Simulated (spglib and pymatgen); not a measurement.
The cell below is in an arbitrary setting: basis, origin, orientation and order of atoms are not standard.

```
Ti2HC
1.0
   -1.54828     2.68170     0.00000
    0.00000     1.78780     9.58976
    1.54828    -0.89390    -4.79488
C H Ti
1 1 2
Cartesian
 -0.90740   2.37117  -0.12308
  0.64088   1.47727   2.27436
  0.64090   1.47724   5.78334
 -0.90738   2.37116   3.56020
```

Task: Reduce this cell to its standard setting and name the space group.

Result: Trigonal, point group -3m, Pearson symbol hR4; the primitive cell holds 4 atoms. Sites, in one of the equivalent choices of origin:

Space group R-3m, hexagonal axes (No. 166); a = b = 3.0966 Å, c = 14.3846 Å, α = β = 90.00°, γ = 120.00°

```
atom  site  symmetry       x       y       z
----  ----  --------  ------  ------  ------
Ti      6c        3m  0.0000  0.0000  0.2439
H       3a       -3m  0.0000  0.0000  0.0000
C       3b       -3m  0.0000  0.0000  0.5000
```

Structure: Materials Project mp-1217074, relaxed with DFT. Worked out with spglib and pymatgen to 0.01 Å.
